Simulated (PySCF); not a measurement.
Gas-phase reaction: Li2Br2 + O = Li2O + Br2

Energies from PySCF, thermal terms from the rigid-rotor harmonic-oscillator model, ideal gas at 1 bar. † marks an energy on the PBE0/def2-TZVP geometry and frequencies. CCSD(T) freezes the core. Open shells (unrestricted): O (multiplicity 3); the rest are closed-shell singlets. Spin-orbit splitting is ignored; it lowers the true energy and changes the entropy of O. For Li the outer core is correlated in a valence basis, which is rough. Br: all electrons, no relativistic terms. CCSD(T) isn't extrapolated to the basis-set limit. Warning, large T1 diagnostic: Li2O (CCSD(T)/def2-SVP†).

CCSD(T)/def2-SVP† gives ΔH°(298 K) = 190 kJ.

**Question.** What do LDA/def2-TZVP†, PBE0/def2-QZVP†, BLYP/def2-TZVP† give?

**Answer.** LDA/def2-TZVP†: -23 kJ; PBE0/def2-QZVP†: 129 kJ; BLYP/def2-TZVP†: 48 kJ. For scale, ΔH°(298 K) is 190 kJ at this level, 123 kJ at ωB97M-V/def2-TZVP†, and runs from -366 to 451 kJ over the 20 levels computed.
